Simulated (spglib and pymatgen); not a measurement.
## BaZr(AsO₄)₂: one structure

Input:

```
BaZr(AsO4)2
1.0
    4.39135    -2.83820     0.00000
    4.39135     2.83820     0.00000
   -0.37058     0.00000     8.09908
Ba Zr As O
1 1 2 8
Direct
  0.00000   0.00000   0.50000
  0.00000   0.00000   0.00000
  0.36495   0.36495   0.21666
  0.63505   0.63505   0.78334
  0.29949   0.29949   0.40916
  0.70051   0.70051   0.59084
  0.22853   0.72595   0.19375
  0.77147   0.27405   0.80625
  0.27405   0.77147   0.80625
  0.72595   0.22853   0.19375
  0.23233   0.23233   0.05497
  0.76767   0.76767   0.94503
```

Determine the space group and list the independent atoms.

Monoclinic, point group 2/m, Pearson symbol mS24; the primitive cell holds 12 atoms. Sites, in one of the equivalent choices of origin:

Space group C2/m (No. 12); a = 8.783 Å, b = 5.676 Å, c = 8.108 Å, α = γ = 90.00°, β = 92.62°

| atom | site | symmetry | x | y | z |
|---|---|---|---|---|---|
| Ba | 2c | 2/m | 0.5000 | 0.5000 | 0.5000 |
| Zr | 2a | 2/m | 0.0000 | 0.0000 | 0.0000 |
| As | 4i | m | 0.3649 | 0.0000 | 0.2167 |
| O | 4i | m | 0.2995 | 0.0000 | 0.4092 |
| O | 8j | 1 | 0.4772 | 0.2487 | 0.1937 |
| O | 4i | m | 0.2323 | 0.0000 | 0.0550 |

Structure: Materials Project mp-1214231, relaxed with DFT. Worked out with spglib and pymatgen to 0.01 Å.
